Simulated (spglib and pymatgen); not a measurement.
SbPd in P6₃/mmc

Space group P6₃/mmc (No. 194); a = b = 4.112 Å, c = 5.641 Å, α = β = 90.00°, γ = 120.00°

| atom | site | symmetry | x | y | z |
|---|---|---|---|---|---|
| Sb | 2c | -6m2 | 0.3333 | 0.6667 | 0.2500 |
| Pd | 2a | -3m. | 0.0000 | 0.0000 | 0.0000 |

In the conventional cell, repeated periodically, the Sb atom at (0.3333, 0.6667, 0.2500) of the first cell is removed; no atom relaxes.

Task: What space group results, and how do the sites split?

Result: Hexagonal, point group -6m2 (order 12, from 24), Pearson symbol hP3. Sites in one of the equivalent settings:

Space group P-6m2 (No. 187); a = b = 4.112 Å, c = 5.641 Å, α = β = 90.00°, γ = 120.00°

```tsv
atom	site	symmetry	x	y	z
Sb	1f	-6m2	0.6667	0.3333	0.5000
Pd	2g	3m.	0.0000	0.0000	0.2500
```

Structure: Materials Project mp-1769, relaxed with DFT. Worked out with spglib and pymatgen to 0.01 Å.
